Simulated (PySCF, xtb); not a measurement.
C2H8O2Si, SMILES [SiH2](O)OCC.

GFN2-xTB run with xtb at its own geometry gives an orbital gap of 6.90 eV and a dipole moment of 1.62 D.

Geometry optimised at r2SCAN-D4/def2-SVP. The values are those of a single conformer.

### Question
What does PySCF with PBE/def2-TZVP give? (The exact figures need the calculation; the answer reports its results.)

### Answer
gap 6.35 eV (levels -6.67 and -0.32 eV), dipole 1.09 D.
